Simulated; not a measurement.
Input:
A basis named .json is the Basis Set Exchange file of that set.

Input for the program:
```yaml
crystal:
  periodic: [false, false, false]
  atoms:
    - {symbol: C, position_ang: [-3.24858299, 0.59461291, -0.77873897]}
    - {symbol: C, position_ang: [-2.38536360, 0.99993777, 0.42770045]}
    - {symbol: C, position_ang: [-1.65768420, -0.14008264, 1.05030952]}
    - {symbol: C, position_ang: [-0.17386300, -0.23905356, 1.05134381]}
    - {symbol: C, position_ang: [0.37787491, -0.71075056, -0.31075964]}
    - {symbol: S, position_ang: [2.18925234, -0.86332128, -0.39181332]}
    - {symbol: C, position_ang: [2.66794839, 0.88475887, -0.36041043]}
    - {symbol: H, position_ang: [-3.78694209, 1.45497719, -1.18215403]}
    - {symbol: H, position_ang: [-2.63403104, 0.17171476, -1.57541823]}
    - {symbol: H, position_ang: [-3.98470176, -0.15906745, -0.49223121]}
    - {symbol: H, position_ang: [-1.67044787, 1.77013738, 0.12205152]}
    - {symbol: H, position_ang: [-3.04262015, 1.47411480, 1.16971401]}
    - {symbol: H, position_ang: [-2.23895654, -0.99233762, 1.38613887]}
    - {symbol: H, position_ang: [0.26283683, 0.73854457, 1.28055702]}
    - {symbol: H, position_ang: [0.17473122, -0.93342674, 1.81816800]}
    - {symbol: H, position_ang: [0.04746697, -0.04535983, -1.11101880]}
    - {symbol: H, position_ang: [-0.00155993, -1.70741867, -0.53971208]}
    - {symbol: H, position_ang: [3.74844097, 0.91761938, -0.49280353]}
    - {symbol: H, position_ang: [2.41885442, 1.35770476, 0.58856867]}
    - {symbol: H, position_ang: [2.19691421, 1.42940147, -1.17951536]}
basis:
  gaussian:
    orbitals: cc-pV_T+d_Z.json
hamiltonian:
  xc: pbe
magnetization: {spin_polarized: true, initial_magnetization: 1}
correlation: {method: rpa, electrons: outside_noble_gas}
```

Question: What final total energy does it print?

Answer: -634.33794 Eh (RPA@PBE/cc-pV(T+d)Z). The basis has 401 functions.

It need not be the lowest isomer of its formula.
